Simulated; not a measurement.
Bond stretch in C2H3F, SMILES C=CF. The C2–F6 bond (C2 also carries C, H; F6 carries nothing else) is varied alone, starting from the PBE0/def2-TZVP optimised geometry.

Level of theory: FIC MRCISD+Q on CASSCF(2,2)/cc-pVTZ, frozen core.

Task: Relative to R = 1.34 Å, what are the energies at R = 1.06, 1.20, 1.55, 2.21 Å?

Result: 300.8 kJ/mol at 1.06 Å, 54.4 kJ/mol at 1.20 Å, 58.2 kJ/mol at 1.55 Å, 370.4 kJ/mol at 2.21 Å.
